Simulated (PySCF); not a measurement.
Gas-phase reaction: 2 GeF2 + 3 Cl ⇌ GeF4 + GeCl3

Energies from PySCF, thermal terms from the rigid-rotor harmonic-oscillator model, ideal gas at 1 bar. † marks an energy on the PBE0/def2-TZVP geometry and frequencies; other levels use their own. MP2 and CCSD(T) freeze the core. Open shells (unrestricted): Cl (multiplicity 2), GeCl3 (multiplicity 2); the rest are closed-shell singlets. Spin-orbit splitting is ignored; it lowers the true energy and changes the entropy of Cl. Ge: all electrons, no relativistic terms. GeCl3: computed as isolated molecules; such fragments, hydroxides, amides, oligomers or adducts are transient or little studied in the gas. MP2 isn't extrapolated to the basis-set limit. CCSD(T) isn't extrapolated to the basis-set limit.

| level | ΔH°(298 K), kJ |
|---|---|
| BLYP/def2-TZVP† | -649 |
| CCSD(T)/def2-SVP† | ? |
| HF/def2-TZVP† | -588 |
| MP2/def2-SVP† | ? |
| PBE/def2-TZVP† | -759 |
| PBE0/def2-TZVP | ? |
| r2SCAN/def2-TZVP† | -804 |

Problem. Fill in the missing entries.

Solution. 
- CCSD(T)/def2-SVP†, ΔH°(298 K), kJ: -698
- MP2/def2-SVP†, ΔH°(298 K), kJ: -758
- PBE0/def2-TZVP, ΔH°(298 K), kJ: -775
